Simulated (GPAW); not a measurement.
**MnS (Alabandite): which magnetic order is lowest**

Does MnS (Alabandite) prefer parallel or opposed moments, or none?

Main program and level: GPAW 26.7.0; PBE with U = 4 eV on Mn d; plane waves with GPAW's PAW setups, scalar-relativistic.

## 1. The starting structure

It takes space group Fm-3m (No. 225, cubic). Conventional cell: a = 5.224 Å, b = 5.224 Å, c = 5.224 Å, α = 90.00°, β = 90.00°, γ = 90.00°. Mn has 6 S at 2.61 Å nearest. Nearest to S lie 6 Mn at 2.61 Å. Farther neighbours and most contacts between anions are not listed.

As a file:

```
Mn S
1.0
     0.00000    2.61180    2.61180
     2.61180    0.00000    2.61180
     2.61180    2.61180    0.00000
Mn S
1 1
Direct
  0.00000 0.00000 0.00000
  0.50000 0.50000 0.50000
```

## 2. Order 1, typed as ferro +

Parallel moments need no larger cell; this start tests for a ferromagnetic state only. A Hubbard U of customary size acts on the open shell; it was not fitted to this crystal.

order1.py

```python
import json
import numpy as np
from ase import Atoms
from ase.parallel import paropen, parprint
from gpaw import GPAW

atoms = Atoms(['Mn', 'S'],
    cell=[[0.0, 2.6118, 2.6118],
         [2.6118, 0.0, 2.6118],
         [2.6118, 2.6118, 0.0]],
    scaled_positions=[[0.0, 0.0, 0.0],
         [0.5, 0.5, 0.5]],
    pbc=True,
    magmoms=[4.5, 0.0])
atoms.calc = GPAW(mode={'name': 'pw', 'ecut': 550},
    xc='PBE',
    kpts={'size': (8, 8, 8), 'gamma': True},
    occupations={'name': 'fermi-dirac', 'width': 0.05},
    convergence={'density': 1e-05, 'energy': 1e-05},
    maxiter=200,
    setups={'Mn': ':d,4.0'},
    symmetry={'tolerance': 1e-4},
    txt='order1.txt')
e = atoms.get_potential_energy(force_consistent=True)
res = {'free_energy': e, 'energy_sigma0': atoms.get_potential_energy(), 'fermi_energy': atoms.calc.get_fermi_level()}
res['moments'] = atoms.get_magnetic_moments().tolist()
res['total'] = atoms.get_magnetic_moment()
parprint('site moments (muB):', np.round(res['moments'], 3))
parprint(f"total moment: {res['total']:.3f} muB")
parprint(f'free energy: {e:.6f} eV')
atoms.calc.write('order1.gpw')
with paropen('results.json', 'w') as f:
    json.dump(res, f)
```

The run is started by

```bash
OMP_NUM_THREADS=1 mpirun -n 4 gpaw python order1.py > order1.log
```

Output:

```text
site moments (muB): [4.509 0.084]
total moment: 5.000 muB
free energy: -14.266682 eV

--- order1.txt ---
Input parameters:
  mode=PW(ecut=550),
  convergence={'density': 1e-05, 'energy': 1e-05},
  kpts=MonkhorstPack(size=(8, 8, 8), gamma=True),
  maxiter=200,
  occupations=Occupations(name='fermi-dirac', width=0.05),
  setups={'Mn': ':d,4.0'},
  symmetry=Symmetry(tolerance=0.0001),
  xc=XC(name='PBE')

Diagonalizing LCAO Hamiltonian
Converting LCAO to pw mode

               S

       Mn

Atoms  # Å, Bohr magnetons
|   | symbol |        x |        y |        z |    initial magnetic moments |
|---|--------|----------|----------|----------|-----------------------------|
| 0 |     Mn | 0.000000 | 0.000000 | 0.000000 | ( 0.0000,  0.0000,  4.5000) |
| 1 |      S | 2.611800 | 2.611800 | 2.611800 | ( 0.0000,  0.0000,  0.0000) |

Unit cell  # Å
| periodic |        x |        y |        z |  lengths |    angles |
|----------|----------|----------|----------|----------|-----------|
|      yes | 0.000000 | 2.611800 | 2.611800 | 3.693643 | 60.000000 |
|      yes | 2.611800 | 0.000000 | 2.611800 | 3.693643 | 60.000000 |
|      yes | 2.611800 | 2.611800 | 0.000000 | 3.693643 | 60.000000 |

Number of symmetries: 48

BZ-sampling:
  Number of BZ points: 512
  Number of IBZ points: 29

  Monkhorst-Pack size: [8, 8, 8]
  Monkhorst-Pack shift: [0.0625, 0.0625, 0.0625]

K-points  # in reciprocal-cell coordinates
|     |                                coordinates |     weight |
|-----|--------------------------------------------|------------|
|   0 | (  0.00000000,   0.00000000,   0.00000000) | 0.00195312 |
|   1 | (  0.12500000,   0.12500000,   0.00000000) | 0.01171875 |
|   2 | (  0.12500000,   0.12500000,   0.12500000) | 0.01562500 |
|   3 | (  0.25000000,   0.12500000,   0.12500000) | 0.02343750 |
|   4 | (  0.25000000,   0.25000000,   0.00000000) | 0.01171875 |
|   5 | (  0.25000000,   0.25000000,   0.12500000) | 0.04687500 |
|   6 | (  0.25000000,   0.25000000,   0.25000000) | 0.01562500 |
|   7 | (  0.37500000,   0.25000000,  -0.37500000) | 0.04687500 |
|   8 | (  0.37500000,   0.25000000,   0.12500000) | 0.04687500 |
|   9 | (  0.37500000,   0.25000000,   0.25000000) | 0.04687500 |
| ... |                                            |            |
|  28 | (  0.50000000,   0.50000000,   0.50000000) | 0.00781250 |

Plane wave coefficients: 1056
Cutoff: 550.0 eV

Spin-components: 2 (collinear spins)
Bands:           17
Projectors:      11
Spin-degeneracy: 1
Datatype:        complex128

Parallelization:
  kpt:    4
  domain: 1
  band:   1

Density:
  Valence electrons: 21.0
  Components: 2
  Grid points: [20 20 20]
  Charge: 0.0  # |e|

Potential:
  Grid points: [20 20 20]

species:
  Mn:
    name:    Manganese
    Z:       25.0
    valence: 15
    core:    10
    charge:  0.0  # [|e|]
    Hubbard: {U: 4.0,  # eV
              l: 2,
              scale: True}
    compensation charges:
      type: gauss
      rc: 0.38  # [Å]
      lmax: 2
    cutoffs:
      filter: 2.14  # [Å]
      core: 0.86  # [Å]
    projectors
    | kind |    occ | energy [eV] | rcut [Å] |
    |------|--------|-------------|----------|
    |   3s |  2.000 |     -85.859 |    1.275 |
    |   4s |  2.000 |      -5.106 |    1.275 |
    |   3p |  6.000 |     -54.597 |    1.281 |
    |   4p |  0.000 |      -1.371 |    1.281 |
    |   3d |  5.000 |      -6.771 |    1.138 |
    |    d |        |      20.441 |    1.138 |

    Using partial waves for Mn as LCAO basis

  S:
    name:    Sulfur
    Z:       16.0
    valence: 6
    core:    10
    charge:  0.0  # [|e|]
    compensation charges:
      type: gauss
      rc: 0.24  # [Å]
      lmax: 2
    cutoffs:
      filter: 1.77  # [Å]
      core: 1.66  # [Å]
    projectors
    | kind |    occ | energy [eV] | rcut [Å] |
    |------|--------|-------------|----------|
    |   3s |  2.000 |     -17.254 |    0.974 |
    |   3p |  4.000 |      -7.008 |    0.979 |
    |    s |        |       9.957 |    0.974 |
    |    p |        |      20.203 |    0.979 |
    |    d |        |       0.000 |    0.900 |

    Using partial waves for S as LCAO basis

Reference energy: -42371.707970  # eV

eigensolver:
  PPCG
  Converge bands: occupied
  niter=2

density mixing:
  MSR1-Mixer
  Pratt-step length: 0.05
  Maximum mixing coefficient: 0.75
  Old densities: 10
  SVD Regularization: 0.005
  Good broyden scale: 1.0
  Trust region scale: 1.0
  Backstep threshold: 4.0
  History deletion threshold: 6.0
  Fourier metric: weight=20.0, sigma=0.015

occupation numbers:
  Fermi-Dirac:
    width: 0.0500  # eV

poisson solver:
  ecut: 4400.0  # eV

xc functional:
  name: PBE with 2 nearest neighbor stencil

convergence criteria:
- Maximum integral of absolute [dens]ity change: 1e-05 electrons / valence electron
- Maximum [total energy] change in last 3 cyles: 1e-05 eV / valence electron
- Maximum integral of absolute [eigenst]ate change: 4e-08 eV^2 / valence electron
maximum number of iterations: 200

SCF iterations
|iter     |      energy | eigst |  dens |  magmom |
|---------|-------------|-------|-------|---------|
|iter:   1|       0s |  -14.324248 | +0.08 |       |  +4.5043|
|iter:   2|       1s |  -14.298589 | -2.06 | -1.05 |  +4.5291|
|iter:   3|       1s |  -14.244989 | -2.03 | -1.08 |  +4.8624|
|iter:   4|       1s |  -14.262588 | -3.00 | -1.73 |  +4.9498|
|iter:   5|       2s |  -14.266739 | -3.78 | -2.10 |  +5.0034|
|iter:   6|       2s |  -14.266647 | -4.91 | -2.93 |  +5.0018|
|iter:   7|       3s |  -14.266672c| -5.62 | -3.32 |  +5.0009|
|iter:   8|       4s |  -14.266677c| -6.04 | -3.71 |  +5.0000|
|iter:   9|       4s |  -14.266677c| -7.51c| -4.65 |  +5.0000|
|iter:  10|       4s |  -14.266677c| -7.73c| -5.03c|  +5.0000|

Converged in 10 steps
Energy contributions relative to reference atoms: (reference = -42371.707970)

Energy contributions:
  Kinetic:          27.802485
  Coulomb:         -23.030636
  Zero:              0.135734
  External:          0.000000
  Xc:              -19.174256
  Entropy:          -0.000008
  Spinorbit:         0.000000
  ----------------------------
  Free energy:     -14.266682
  Extrapolated:    -14.266677

dipole moment: (-11.415778, -11.415778, -11.415778)  # |e|*Ang

Total magnetic moment: (0.000000, 0.000000, 4.999974)

Local magnetic moments
|        x |        y |        z |
|----------|----------|----------|
| 0.000000 | 0.000000 | 4.508892 |  # Mn   0
| 0.000000 | 0.000000 | 0.084349 |  # S    1

Fermi level: 7.096
Eigenvalues  # (at kpt = [0.000, 0.000, 0.000])
| band index |      eig [eV] | occ [0-1] |      eig [eV] | occ [0-1] |
|------------|---------------|-----------|---------------|-----------|
|          0 |       -74.798 |     1.000 |       -69.726 |     1.000 |
|        ... |               |           |               |           |
|          3 |       -43.613 |     1.000 |       -38.651 |     1.000 |
|          4 |        -7.396 |     1.000 |        -7.132 |     1.000 |
|          5 |         1.654 |     1.000 |         5.448 |     1.000 |
|          6 |         1.654 |     1.000 |         5.448 |     1.000 |
|          7 |         1.676 |     1.000 |         5.448 |     1.000 |
|          8 |         1.676 |     1.000 |         9.048 |     0.000 |
|          9 |         1.676 |     1.000 |         9.048 |     0.000 |
|         10 |         5.282 |     1.000 |         9.048 |     0.000 |
|         11 |         5.282 |     1.000 |         9.113 |     0.000 |
|         12 |         5.282 |     1.000 |         9.113 |     0.000 |
|         13 |         8.659 |     0.000 |         9.763 |     0.000 |
|         14 |        15.242 |     0.000 |        17.410 |     0.000 |
|         15 |        15.242 |     0.000 |        17.410 |     0.000 |
|         16 |        15.242 |     0.000 |        17.410 |     0.000 |

Gap: 0.721 eV
Transition (v -> c):
  (s=0, k=28, n=12, [0.50, 0.50, 0.50]) -> (s=1, k=24, n=8, [0.50, 0.50, 0.00])
Direct/indirect transitions are different
Direct gap: 2.884 eV
Transition at: (s=0->1, k=9, n=12, [0.38, 0.25, 0.25])
```

Wall time 9.4 s (4 MPI ranks of Intel Xeon Platinum 8375C at 2.90GHz (Ice Lake), shared host); peak memory 0.69 GiB.

Read from the output:

* magnetization: 5.000 μB
* final state: ferromagnetic
* largest moment: 4.509 μB

After 10 cycles the largest moment stands at 4.51 μB.

## 3. Start 2: antiferro q=(0,1/2,1/2) +-

Another pattern of signs weighs the neighbour shells otherwise.

This order needs a doubled cell of 4 atoms. Its mesh is chosen so that both cells sample the same points.

order2.py is the script of step 2 with these lines changed:

```diff
@@ -6,13 +6,15 @@
 
-atoms = Atoms(['Mn', 'S'],
+atoms = Atoms(['Mn', 'Mn', 'S', 'S'],
     cell=[[0.0, 2.6118, 2.6118],
-         [2.6118, 0.0, 2.6118],
-         [2.6118, 2.6118, 0.0]],
+         [5.2236, 0.0, 5.2236],
+         [5.2236, 2.6118, 2.6118]],
     scaled_positions=[[0.0, 0.0, 0.0],
+         [0.0, 0.5, 0.0],
+         [0.5, 0.0, 0.5],
          [0.5, 0.5, 0.5]],
     pbc=True,
-    magmoms=[4.5, 0.0])
+    magmoms=[4.5, -4.5, 0.0, 0.0])
 atoms.calc = GPAW(mode={'name': 'pw', 'ecut': 550},
     xc='PBE',
-    kpts={'size': (8, 8, 8), 'gamma': True},
+    kpts={'size': (8, 4, 8), 'gamma': True},
     occupations={'name': 'fermi-dirac', 'width': 0.05},
@@ -22,3 +24,3 @@
     symmetry={'tolerance': 1e-4},
-    txt='order1.txt')
+    txt='order2.txt')
 e = atoms.get_potential_energy(force_consistent=True)
@@ -30,3 +32,3 @@
 parprint(f'free energy: {e:.6f} eV')
-atoms.calc.write('order1.gpw')
+atoms.calc.write('order2.gpw')
 with paropen('results.json', 'w') as f:
```

The run is started by

```bash
OMP_NUM_THREADS=1 mpirun -n 4 gpaw python order2.py > order2.log
```

Output:

```text
UserWarning: The angles between your unit-cell vectors are 30.0, 54.7 and 60.0 degrees.  Results may be wrong!  Please Niggli-reduce your unit-cell so that the angles are closer to 90 degrees:

  from ase.build import niggli_reduce
  niggli_reduce(atoms)

UserWarning: The angles between your unit-cell vectors are 30.0, 54.7 and 60.0 degrees.  Results may be wrong!  Please Niggli-reduce your unit-cell so that the angles are closer to 90 degrees:

  from ase.build import niggli_reduce
  niggli_reduce(atoms)

UserWarning: The angles between your unit-cell vectors are 30.0, 54.7 and 60.0 degrees.  Results may be wrong!  Please Niggli-reduce your unit-cell so that the angles are closer to 90 degrees:

  from ase.build import niggli_reduce
  niggli_reduce(atoms)

UserWarning: The angles between your unit-cell vectors are 30.0, 54.7 and 60.0 degrees.  Results may be wrong!  Please Niggli-reduce your unit-cell so that the angles are closer to 90 degrees:

  from ase.build import niggli_reduce
  niggli_reduce(atoms)

UserWarning: Initial realspace grid (20,40,35) inconsistent with symmetries.
UserWarning: Initial realspace grid (20,40,35) inconsistent with symmetries.
UserWarning: Initial realspace grid (20,40,35) inconsistent with symmetries.
UserWarning: Initial realspace grid (20,40,35) inconsistent with symmetries.
UserWarning: Using symmetrized grid: (40,40,40).

UserWarning: Using symmetrized grid: (40,40,40).

UserWarning: Using symmetrized grid: (40,40,40).

UserWarning: Using symmetrized grid: (40,40,40).

site moments (muB): [ 4.487 -4.487 -0.027  0.027]
total moment: 0.000 muB
free energy: -28.571566 eV

--- order2.txt ---
Input parameters:
  mode=PW(ecut=550),
  convergence={'density': 1e-05, 'energy': 1e-05},
  kpts=MonkhorstPack(size=(8, 4, 8), gamma=True),
  maxiter=200,
  occupations=Occupations(name='fermi-dirac', width=0.05),
  setups={'Mn': ':d,4.0'},
  symmetry=Symmetry(tolerance=0.0001),
  xc=XC(name='PBE')

Diagonalizing LCAO Hamiltonian
Converting LCAO to pw mode

                      S

               S
              Mn

       Mn

Atoms  # Å, Bohr magnetons
|   | symbol |        x |        y |        z |    initial magnetic moments |
|---|--------|----------|----------|----------|-----------------------------|
| 0 |     Mn | 0.000000 | 0.000000 | 0.000000 | ( 0.0000,  0.0000,  4.5000) |
| 1 |     Mn | 2.611800 | 0.000000 | 2.611800 | ( 0.0000,  0.0000, -4.5000) |
| 2 |      S | 2.611800 | 2.611800 | 2.611800 | ( 0.0000,  0.0000,  0.0000) |
| 3 |      S | 5.223600 | 2.611800 | 5.223600 | ( 0.0000,  0.0000,  0.0000) |

Unit cell  # Å
| periodic |        x |        y |        z |  lengths |    angles |
|----------|----------|----------|----------|----------|-----------|
|      yes | 0.000000 | 2.611800 | 2.611800 | 3.693643 | 30.000000 |
|      yes | 5.223600 | 0.000000 | 5.223600 | 7.387286 | 54.735610 |
|      yes | 5.223600 | 2.611800 | 2.611800 | 6.397577 | 60.000000 |

Number of symmetries: 4

BZ-sampling:
  Number of BZ points: 256
  Number of IBZ points: 78

  Monkhorst-Pack size: [8, 4, 8]
  Monkhorst-Pack shift: [0.0625, 0.125, 0.0625]

Plane wave coefficients: 2112
Cutoff: 550.0 eV

Spin-components: 2 (collinear spins)
Bands:           30
Projectors:      22
Spin-degeneracy: 1
Datatype:        complex128

Parallelization:
  kpt:    4
  domain: 1
  band:   1

Density:
  Valence electrons: 42.0
  Components: 2
  Grid points: [40 40 40]
  Charge: 0.0  # |e|

Potential:
  Grid points: [40 40 40]

[... setups left out ...]
Reference energy: -84743.415941  # eV

eigensolver:
  PPCG
  Converge bands: occupied
  niter=2

density mixing:
  MSR1-Mixer
  Pratt-step length: 0.05
  Maximum mixing coefficient: 0.75
  Old densities: 10
  SVD Regularization: 0.005
  Good broyden scale: 1.0
  Trust region scale: 1.0
  Backstep threshold: 4.0
  History deletion threshold: 6.0
  Fourier metric: weight=20.0, sigma=0.015

occupation numbers:
  Fermi-Dirac:
    width: 0.0500  # eV

poisson solver:
  ecut: 4400.0  # eV

xc functional:
  name: PBE with 2 nearest neighbor stencil

convergence criteria:
- Maximum integral of absolute [dens]ity change: 1e-05 electrons / valence electron
- Maximum [total energy] change in last 3 cyles: 1e-05 eV / valence electron
- Maximum integral of absolute [eigenst]ate change: 4e-08 eV^2 / valence electron
maximum number of iterations: 200

SCF iterations
|iter     |      energy | eigst |  dens |  magmom |
|---------|-------------|-------|-------|---------|
|iter:   1|       0s |  -28.680222 | +0.17 |       |  +0.0000|
|iter:   2|      13s |  -28.637601 | -1.64 | -1.06 |  -0.0000|
|iter:   3|      27s |  -28.546219 | -1.86 | -1.09 |  +0.0000|
|iter:   4|      39s |  -28.570267 | -2.18 | -1.73 |  +0.0000|
|iter:   5|      52s |  -28.569848 | -3.69 | -2.19 |  +0.0000|
|iter:   6|      65s |  -28.571518 | -4.10 | -2.52 |  -0.0000|
|iter:   7|      79s |  -28.571558 | -5.31 | -3.32 |  -0.0000|
|iter:   8|      95s |  -28.571565c| -6.23 | -3.71 |  -0.0000|
|iter:   9|     109s |  -28.571565c| -7.28 | -4.37 |  +0.0000|
|iter:  10|     115s |  -28.571565c| -7.87c| -5.03c|  +0.0000|

Converged in 10 steps
Energy contributions relative to reference atoms: (reference = -84743.415941)

Energy contributions:
  Kinetic:          54.498928
  Coulomb:         -45.238466
  Zero:              0.274684
  External:          0.000000
  Xc:              -38.106711
  Entropy:          -0.000001
  Spinorbit:         0.000000
  ----------------------------
  Free energy:     -28.571566
  Extrapolated:    -28.571565

dipole moment: (-17.523294, -22.837614, -17.523294)  # |e|*Ang

Total magnetic moment: (0.000000, 0.000000, 0.000000)

Local magnetic moments
|        x |        y |         z |
|----------|----------|-----------|
| 0.000000 | 0.000000 |  4.487000 |  # Mn   0
| 0.000000 | 0.000000 | -4.487000 |  # Mn   1
| 0.000000 | 0.000000 | -0.026972 |  # S    2
| 0.000000 | 0.000000 |  0.026972 |  # S    3

Fermi level: 7.232
Eigenvalues  # (at kpt = [0.000, 0.000, 0.000])
| band index |      eig [eV] | occ [0-1] |      eig [eV] | occ [0-1] |
|------------|---------------|-----------|---------------|-----------|
|          0 |       -74.817 |     1.000 |       -74.817 |     1.000 |
|        ... |               |           |               |           |
|         13 |         1.907 |     1.000 |         1.907 |     1.000 |
|         14 |         1.907 |     1.000 |         1.907 |     1.000 |
|         15 |         2.132 |     1.000 |         2.132 |     1.000 |
|         16 |         3.773 |     1.000 |         3.773 |     1.000 |
|         17 |         3.773 |     1.000 |         3.773 |     1.000 |
|         18 |         5.363 |     1.000 |         5.363 |     1.000 |
|         19 |         5.363 |     1.000 |         5.363 |     1.000 |
|         20 |         5.366 |     1.000 |         5.366 |     1.000 |
|         21 |         8.089 |     0.000 |         8.089 |     0.000 |
|         22 |         8.091 |     0.000 |         8.091 |     0.000 |
|         23 |         9.363 |     0.000 |         9.363 |     0.000 |
|         24 |         9.559 |     0.000 |         9.559 |     0.000 |
|         25 |         9.838 |     0.000 |         9.838 |     0.000 |
|         26 |         9.838 |     0.000 |         9.838 |     0.000 |
|         27 |         9.991 |     0.000 |         9.991 |     0.000 |
|         28 |        13.340 |     0.000 |        13.340 |     0.000 |
|         29 |        16.841 |     0.000 |        16.841 |     0.000 |

Gap: 1.034 eV
Transition (v -> c):
  (s=0, k=60, n=20, [0.50, 0.00, 0.00]) -> (s=1, k=64, n=21, [0.50, 0.00, 0.50])
Direct/indirect transitions are different
Direct gap: 2.723 eV
Transition at: (s=0, k=0, n=20, [0.00, 0.00, 0.00])
```

Wall time 2.4 min (4 MPI ranks); peak memory 1.5 GiB; 9.6 min of CPU time.

The program warns that the cell vectors are strongly skewed. A reduced cell would be the safer input.

Spin moment in the augmentation sphere by atom:

```csv
atom,spin moment in the augmentation sphere (μB)
Mn1,4.49
Mn2,-4.49
S3,-0.03
S4,0.03
```

Read from the output:

```yaml
magnetization: 0 μB
final_state: antiferromagnetic
```

It lies 19.1 meV a seeded atom under the first start, and its largest moment is 4.49 μB against 4.51 μB.

(Part 1 of 2 ends here.)

[Logs and program files are shortened in this print: banners, set-up blocks, solver, clock and traceback lines can be left out without a mark of their own.]

[Logs are printed without paths, hosts, clocks, repeated set-up lines and the standing remarks that a program may print on its own settings, such as how far it seeks lower states.]

[Hosts, paths, dates, database ids (printed as entryN), source tags and the programs' standing remarks are cut or masked in the printed files.]

[Where a cell is said to come from a database of computed structures, the database is the Materials Project.]
